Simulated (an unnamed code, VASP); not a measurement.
## LiH: VASP beside the unnamed code

Aim: how closely do two programs agree when they are given the same cell, functional and k mesh? The cell is taken from a series of VASP runs on this material, whose earlier steps may have relaxed, scaled or displaced it; both programs get it as it stands.

Main program and level: unnamed code; plane waves, with VASP 6.6.1 beside it; relaxation of cell and atoms at LDA and elastic constants at LDA.

## Step 1: Starting point

The structure is cubic, space group Fm-3m (No. 225). The conventional cell has a = 3.905 Å, b = 3.905 Å, c = 3.905 Å, α = 90.00°, β = 90.00°, γ = 90.00°. Nearest to Li lie 6 H at 1.95 Å. Nearest to H lie 6 Li at 1.95 Å. Farther neighbours are not listed.

## Step 2: unnamed code: relaxation of cell and atoms, LDA

The unnamed code runs on its default PAW (the set named soft_2) files.

The relaxed volume is the usual yardstick between codes: its relative difference is about their pressure difference at one cell divided by the bulk modulus.

File input.yaml:

```yaml
crystal:
  lattice:
    - [0.0, 1.9524564639, 1.9524564639]
    - [1.9524564639, 0.0, 1.9524564639]
    - [1.9524564639, 1.9524564639, 0.0]
  atoms:
    - { symbol: Li, position: [0.0, 0.0, 0.0] }
    - { symbol: H, position: [0.5, 0.5, 0.5] }
hamiltonian:
  xc: lda
  pseudopotentials: { kind: paw }
kpoints:
  mp_grid: { grid: [10, 10, 10] }
scf:
  occupations: { method: gaussian, width: 0.03 }
relax:
  f_tol: 0.01
  max_steps: 60
  cell: { stress_tol: 0.05 }
output:
  forces: true
  stress: true
```

Launch:

```console
dft run input.yaml --threads 4 --pin off --max-ram 9216MiB --backend cpu --events-out ev --progress --plain --runs-dir out
```

Numbers of over 12 decimals in the logs are rounded to 6 here.

Output:

```text
Engine: dft, aarch64-unknown-linux-gnu
Pseudopotentials: kind: paw
Pseudopotential: Li, paw, valence charge 3, recommended cutoff 420 eV (normal), Li.paw
Pseudopotential: H, paw, valence charge 1, recommended cutoff 420 eV (normal), H.paw
Functional definition: SPW92
  exchange = slater_x
  correlation = pw_c
Crystal: 2 atoms, lattice volume = 14.886 Å³
Basis set: ecut = 420 eV, 283 PW (Γ)
Bands: 6, of which v1, the nominal top of the filled ones, is band 2 counted from 1 (1 counted from 0)
Symmetry: 48 space group operations
Space group: Fm-3m (ITA 225), of the structure as read, at distance tolerance 2.5e-5 Å
k-points: 47 of 1000
Non-local potential: Li, projectors of the file, l = 0: 3, l = 1: 2, l = 2: 1
Non-local potential: H, projectors of the file, l = 0: 2, l = 1: 1
PAW form: soft (Blöchl's): semilocal exchange-correlation on the pseudo side does not see the compensation charge
PAW one-centre angular grid: Li, 110 points (default); XC on 64 Gauss nodes
PAW one-centre angular grid: H, 110 points (default); XC on 64 Gauss nodes
Initial density: superposition of atomic densities (neutral atoms: chi_scale 0, normalization atom), corrected by the library's trained network
Initial wavefunctions: pseudopotential atomic-orbital guess
Functional: x = slater, c = lda
SCF iter   1: F=—  HF=-218.224376 eV  |F-HF|=—  |Δ(HF+E_count)|=         —  Δρ=1.27e-2  dr2=1.47e-2  ethr=1.77e-3  ⟨swp⟩=4.3  Hψ=2252  notcnv=0
preconditioner: auto → none  [insulator: Δε(μ)=2.406 eV  Ē_g=14.525 eV  σ=0.030 eV  W_gap=1.00  n_scr=0 (ndim 8)  ℏωp=13.6 eV  f_vac=0.000  D(μ)=0.00/eV (n_scr^D=0)  ε∞_Penn≈1.9]
SCF iter   2: F=—  HF=-218.215763 eV  |F-HF|=—  |Δ(HF+E_count)|=   8.61e-3  Δρ=4.53e-3  dr2=1.73e-3  ethr=3.68e-4  ⟨swp⟩=1.9  Hψ=734  notcnv=0
SCF iter   3: F=—  HF=-218.214413 eV  |F-HF|=—  |Δ(HF+E_count)|=   1.35e-3  Δρ=1.68e-4  dr2=2.49e-6  ethr=4.32e-5  ⟨swp⟩=2.3  Hψ=515  notcnv=0
SCF iter   4: F=—  HF=-218.214413 eV  |F-HF|=—  |Δ(HF+E_count)|=   1.98e-8  Δρ=2.18e-5  dr2=4.37e-8  ethr=6.21e-8  ⟨swp⟩=2.1  Hψ=376  notcnv=0
iter 5 did not close the SCF: its close was put off for the readings that it lacked (scf_convergence_deferred on its scf_iter line)
SCF iter   5: F=-218.214413 eV  HF=-218.214413 eV  |F-HF|=2.09e-10  |Δ(HF+E_count)|=   1.41e-8  Δρ=3.55e-6  dr2=1.41e-9  ethr=1.09e-9  ⟨swp⟩=1.2  Hψ=291  notcnv=0
SCF iter   6: F=-218.214413 eV  HF=-218.214413 eV  |F-HF|=3.69e-13  |Δ(HF+E_count)|=  3.37e-11  Δρ=9.52e-8  dr2=8.61e-13  ethr=3.53e-11  ⟨swp⟩=1.5  Hψ=761  notcnv=0
SCF 1 converged in 6 iterations: F = -218.214413 eV  dr2 = 8.61e-13
  greatest PAW one-centre occupation: 1.000 electrons in one spin orbital (limit 2), on the Li atom at site 0 (counted from 0), in its partial waves of l = 0
relax step   1: F+E_penalty+E_count = -218.21441299 eV  Δ(F+E_penalty+E_count) = +0.000e0 eV  max|allowed force component| = 4.335e-31 eV/Å  Δτ_max = 0.0000 Å  P = +0.127 GPa  Ω = 14.886 Å³  (6 SCF iters, dr2 threshold 1.00e-7 eV, accepted)
[...]
relax step   2: F+E_penalty+E_count = -218.21440677 eV  Δ(F+E_penalty+E_count) = +6.226e-6 eV  max|allowed force component| = 3.184e-31 eV/Å  Δτ_max = 0.0000 Å  P = +0.045 GPa  Ω = 14.915 Å³  energy of the carried Pulay correction = -2.211e-5 eV  (3 SCF iters, dr2 threshold 4.05e-8 eV, accepted)
[...]
relax step   3: F+E_penalty+E_count = -218.21444747 eV  Δ(F+E_penalty+E_count) = -4.070e-5 eV  max|allowed force component| = 3.862e-31 eV/Å  Δτ_max = 0.0000 Å  P = +0.046 GPa  Ω = 14.915 Å³  stress off target by 4.64e-2 GPa  SCF on the basis re-selected at this cell (its energy is not comparable with the rows above)  (3 SCF iters)
basis re-selected at this cell: Δ(F+E_penalty+E_count) = -4.070e-5 eV, ΔP = +0.001 GPa vs the last step (what re-selecting the basis moved, of the pressure what is left beyond the Pulay correction that the steps carried, after the strain that the cell walked since its last selection, with what the two solves' SCF thresholds leave and, on support functions, any second-order correction that the steps lacked; it is no m [...]
SCF converged after 3 iterations
Free energy (F): -218.214447 eV
Harris-Foulkes:  -218.214447 eV  (|F-HF|=3.07e-12)
Internal energy: -218.214447 eV  (E = F + TS)
E sigma→0 (E₀):  -218.214447 eV
Fermi energy:    2.418576 eV
--- Per-component energies (eV) ---
  E_band       = -87.299493
  E_kinetic    = 36.078905
  E_local      = -120.786051  (includes V_loc(G=0)·N_el)
  E_nonlocal   = -31.566400
  E_hartree    = 33.570822
  E_xc         = -19.988200
  E_vxc        = -26.075837  (∫ρ·V_xc dr)
  E_paw        = -18.995697  (= ΣΔE_a)
  E_vpaw       = -12.090659  (= ΣTr[D̂ρ^β])
  E_aug_tail   = -0.001096  (compensation charges beyond the density's cutoff)
  E_ewald      = -96.526731
  E_smearing   = -0.000000  (= −TS)
  E_closure    = 0.000000  (closes the sum)
  Σ components = -218.214447   (vs F -218.214447, Δ=0.00e0)
--- Forces (eV/Å), atoms counted from 1 ---
  atom   1  Li    -0.00000000     0.00000000    -0.00000000
  atom   2  H      0.00000000    -0.00000000    -0.00000000
  max |Σ_I F_I| component: 6.74e-31 eV/Å
--- Stress (GPa, compression-positive) ---
        0.046429       0.000000       0.000000
        0.000000       0.046429       0.000000
        0.000000       0.000000       0.046429
  P = ⅓ Tr σ = 0.0464 GPa (0.464 kbar)
--- Relaxed structure (2 steps of the walk, 2 accepted, 1 SCFs on fresh bases) ---
  F+E_penalty+E_count = -218.21444747 eV   max|allowed force component| = 3.862e-31 eV/Å   (the final SCF, on the basis selected at the relaxed cell)
  cell:  # Å, volume = 14.9154 Å³
    - [0, 1.953745, 1.953745]
    - [1.953745, 0, 1.953745]
    - [1.953745, 1.953745, 0]
  atoms:
    - { symbol: Li, position: [0, 0, 0] }
    - { symbol: H, position: [0.5, 0.5, 0.5] }
```

Run time: 0.88 s. Hardware: 4 threads of Arm Neoverse N1, shared host; peak memory 0.23 GiB; 2 s of CPU time.

## Step 3: VASP: relaxation of cell and atoms, LDA

The same cell, functional (in two slightly different forms), mesh and smearing now go to VASP, with its own data sets and cutoff.

Lines of VASP's logs that name or quote its potential files are left out.

File INCAR:

```
SYSTEM = LiH
PREC = Accurate
ENCUT = 700
EDIFF = 1E-07
NELM = 100
ISMEAR = 0
SIGMA = 0.03
LREAL = .FALSE.
ALGO = Normal
GGA = CA
NBANDS = 8
LORBIT = 11
LWAVE = .FALSE.
LCHARG = .FALSE.
KPAR = 4
IBRION = 2
NSW = 50
ISIF = 3
EDIFFG = -0.002
```

File POSCAR:

```
LiH
1.0
    0.0000000000      1.9524564639      1.9524564639
    1.9524564639      0.0000000000      1.9524564639
    1.9524564639      1.9524564639      0.0000000000
Li H
1 1
Direct
    0.0000000000      0.0000000000      0.0000000000
    0.5000000000      0.5000000000      0.5000000000
```

File KPOINTS:

```
Automatic mesh
0
Gamma
10 10 10
0 0 0
```

PAW data sets: Li_sv and H (LDA family, release 64).

Launch:

```console
mpirun -np 4 vasp_std
```

Output:

```text
[banner, memory and clock lines left out]
running    4 mpi-ranks, on    1 nodes
 distrk:  each k-point on    1 cores,    4 groups
 distr:  one band on    1 cores,    1 groups

 POSCAR found type information on POSCAR LiH
 POSCAR found :  2 types and       2 ions
 LDA part: xc-table for (Slater(with rela. corr.)+CA(PZ))
 , standard interpolation
 POSCAR, INCAR and KPOINTS ok, starting setup
 FFT: planning ... GRIDC
 FFT: planning ... GRID_SOFT
 FFT: planning ... GRID
 WAVECAR not read
 entering main loop
       N       E                     dE             d eps       ncg     rms          rms(c)
DAV:   1    -0.255298963054E+01   -0.25530E+01   -0.18563E+03   752   0.548E+02
DAV:   2    -0.670130153254E+01   -0.41483E+01   -0.41483E+01  1064   0.519E+01
DAV:   3    -0.675533857911E+01   -0.54037E-01   -0.54037E-01   880   0.593E+00
DAV:   4    -0.675565173128E+01   -0.31315E-03   -0.31315E-03  1144   0.398E-01
DAV:   5    -0.675565320898E+01   -0.14777E-05   -0.14777E-05   928   0.129E-02    0.286E+00
DAV:   6    -0.656169441057E+01    0.19396E+00   -0.17325E-01   888   0.136E+00    0.141E+00
DAV:   7    -0.649559661858E+01    0.66098E-01   -0.21049E-01  1032   0.163E+00    0.207E-01
DAV:   8    -0.649631334275E+01   -0.71672E-03   -0.29988E-03   824   0.412E-01    0.460E-02
DAV:   9    -0.649624978751E+01    0.63555E-04   -0.22681E-04  1064   0.673E-02    0.403E-03
DAV:  10    -0.649624966342E+01    0.12409E-06   -0.41316E-06   888   0.177E-02    0.278E-03
DAV:  11    -0.649624971097E+01   -0.47545E-07   -0.77369E-08  1048   0.159E-03
   1 F= -.64962497E+01 E0= -.64962497E+01  d E =-.649625E+01
 curvature:   0.00 expect dE= 0.000E+00 dE for cont linesearch  0.000E+00
 trial: gam= 0.00000 g(F)=  0.208E-62 g(S)=  0.949E-05 ort = 0.000E+00 (trialstep = 0.100E+01)
 search vector abs. value=  0.949E-05
 bond charge predicted
       N       E                     dE             d eps       ncg     rms          rms(c)
DAV:   1    -0.649625963051E+01   -0.99671E-05   -0.66375E-05   928   0.605E-02    0.157E-02
DAV:   2    -0.649625820259E+01    0.14279E-05   -0.11696E-06   952   0.995E-03    0.909E-03
DAV:   3    -0.649625759990E+01    0.60269E-06   -0.12003E-06  1200   0.540E-03    0.496E-04
DAV:   4    -0.649625759919E+01    0.70966E-09   -0.12569E-08   464   0.130E-03
   2 F= -.64962576E+01 E0= -.64962576E+01  d E =-.788822E-05
 trial-energy change:   -0.000008  1 .order   -0.000008   -0.000009   -0.000007
 step:   3.3428(harm=  3.3428)  dis= 0.00000  next Energy=    -6.496266 (dE=-0.159E-04)
 bond charge predicted
       N       E                     dE             d eps       ncg     rms          rms(c)
DAV:   1    -0.649627714668E+01   -0.19547E-04   -0.36412E-04   896   0.142E-01    0.370E-02
DAV:   2    -0.649626933548E+01    0.78112E-05   -0.66515E-06   944   0.240E-02    0.214E-02
DAV:   3    -0.649626575408E+01    0.35814E-05   -0.67042E-06  1184   0.128E-02    0.119E-03
DAV:   4    -0.649626574540E+01    0.86800E-08   -0.83149E-08   680   0.322E-03
   3 F= -.64962657E+01 E0= -.64962657E+01  d E =-.160344E-04
 curvature:  -1.67 expect dE=-0.708E-07 dE for cont linesearch -0.708E-07
 trial: gam=-0.06236 g(F)=  0.146E-61 g(S)=  0.424E-07 ort = 0.634E-06 (trialstep = 0.147E+01)
 search vector abs. value=  0.289E-09
 reached required accuracy - stopping structural energy minimisation
```

Parts of OUTCAR (step 3):

```text
ion  position               nearest neighbor table
   1  0.000  0.000  0.000-
   2  0.500  0.500  0.500-

  LATTYP: Found a face centered cubic cell.
 ALAT       =     3.9049129278

 Subroutine GETGRP returns: Found 48 space group operations
 (whereof 48 operations were pure point group operations)

The static configuration has the point symmetry O_h .

 Found     47 irreducible k-points:

   k-points           NKPTS =     47   k-points in BZ     NKDIM =     47   number of bands    NBANDS=      8

   dimension x,y,z NGX =    24 NGY =   24 NGZ =   24
   dimension x,y,z NGXF=    48 NGYF=   48 NGZF=   48

   ENCUT  =  700.0 eV  51.45 Ry    7.17 a.u.   5.96  5.96  5.96*2*pi/ulx,y,z

   NELECT =       4.0000    total number of electrons

 k-points in reciprocal lattice and weights: Automatic mesh
   0.00000000  0.00000000  0.00000000       0.001
   0.10000000  0.00000000  0.00000000       0.008
   0.20000000  0.00000000  0.00000000       0.008
   0.30000000  0.00000000  0.00000000       0.008
   0.40000000  0.00000000  0.00000000       0.008
   0.50000000  0.00000000  0.00000000       0.004
   0.10000000  0.10000000  0.00000000       0.006
   0.20000000  0.10000000  0.00000000       0.024
   0.30000000  0.10000000  0.00000000       0.024
[...]
-0.30000000  0.40000000  0.20000000       0.024
  -0.30000000  0.50000000  0.20000000       0.012

 average (electrostatic) potential at core
       1 -65.5449       2 -33.3116

 E-fermi :   0.8941

 k-point     1 :       0.0000    0.0000    0.0000
  band No.  band energies     occupation
      1     -42.7954      2.00000
      2      -5.2562      2.00000
      3      17.8142      0.00000
      4      18.8456      0.00000
      5      18.8456      0.00000
      6      18.8456      0.00000
      7      23.8414      0.00000
    ...

 k-point     2 :       0.1000    0.0000    0.0000
  band No.  band energies     occupation
      1     -42.7887      2.00000
      2      -5.0783      2.00000
      3      15.8577      0.00000
      4      18.1734      0.00000
      5      18.4345      0.00000
      6      18.4345      0.00000
      7      23.2765      0.00000
    ...

 k-point     3 :       0.2000    0.0000    0.0000
  band No.  band energies     occupation
      1     -42.7709      2.00000
      2      -4.5553      2.00000
      3      12.2502      0.00000
      4      16.9572      0.00000
      5      17.7676      0.00000
      6      17.7676      0.00000
      7      24.1831      0.00000
    ...

  Total       -0.0007651     -0.0007651     -0.0007651      0.0000000      0.0000000     -0.0000000
  in kB       -0.0825720     -0.0825720     -0.0825720      0.0000000      0.0000000     -0.0000000
  external PRESSURE =      -0.0825720 kB  Pullay stress =       0.0000000 kB

  energy-cutoff  :      700.00
  volume of cell :       14.84
      direct lattice vectors                 reciprocal lattice vectors
    -0.000000000  1.950653964  1.950653964    -0.256324294  0.256324294  0.256324294
     1.950653964 -0.000000000  1.950653964     0.256324294 -0.256324294  0.256324294
     1.950653964  1.950653964 -0.000000000     0.256324294  0.256324294 -0.256324294

 POSITION                                       TOTAL-FORCE (eV/Angst)
 -----------------------------------------------------------------------------------
      0.00000      0.00000     -0.00000        -0.000000     -0.000000     -0.000000
      1.95065      1.95065      1.95065         0.000000      0.000000      0.000000
 -----------------------------------------------------------------------------------
    total drift:                                0.000000     -0.000000     -0.000000

  FREE ENERGIE OF THE ION-ELECTRON SYSTEM (eV)
  ---------------------------------------------------
  free  energy   TOTEN  =        -6.4962657454 eV

  energy  without entropy=       -6.4962657454  energy(sigma->0) =       -6.49626575

 reached required accuracy - stopping structural energy minimisation

 total charge
# of ion       s       p       d       tot
------------------------------------------
    1        2.025   0.089   0.000   2.115
    2        0.533   0.002   0.000   0.535
--------------------------------------------------
tot          2.558   0.092   0.000   2.650

[... 3 further parts left out ...]
```

CONTCAR:

```
LiH
   1.00000000000000
    -0.0000000000000000    1.9506539635980915    1.9506539635980915
     1.9506539635980915   -0.0000000000000000    1.9506539635980915
     1.9506539635980915    1.9506539635980915   -0.0000000000000000
  Li              H
     1     1
Direct
     0.0000000000000000    0.0000000000000000    0.0000000000000000
     0.5000000000000000    0.5000000000000000    0.5000000000000000
```

The run keeps the 48 symmetry operations of its start, so it cannot find a distortion of lower symmetry.

## Step 4: Differences

Known differences besides the potentials themselves: the two LDA forms differ slightly; both relaxations stop at a tolerance, which leaves soft axes loose, and VASP keeps its plane-wave basis; the cutoff is 420 eV in the unnamed code and 700 eV in VASP; VASP's log shows a relativistic correction to its local exchange, the unnamed code's none; the unnamed code adds a Pulay correction to the stress that steers its cell, VASP none. Total energies have different zeros and are not compared.

The two programs side by side:

| quantity | unnamed code | VASP | difference |
| --- | --- | --- | --- |
| volume (Å³) | 14.92 | 14.84 | +0.48 % |
| edge a after relaxation, in the typed setting (Å) | 2.763 | 2.759 | +0.16 % |

The walks stopped with 0.05 GPa left in the unnamed code and -0.01 GPa in VASP; each walk ends within a tolerance, so the volume difference is uncertain by about these residues over the bulk modulus, most in soft cells.

[end of part 1 of 2]

[Lines on the potential files, build, host, timing and source positions are cut from VASP's logs without a mark.]

[Logs are printed without paths, hosts, clocks, repeated set-up lines and the standing remarks that a program may print on its own settings, such as how far it seeks lower states.]

[Hosts, paths, dates, database ids (printed as entryN), source tags and the programs' standing remarks are cut or masked in the printed files.]
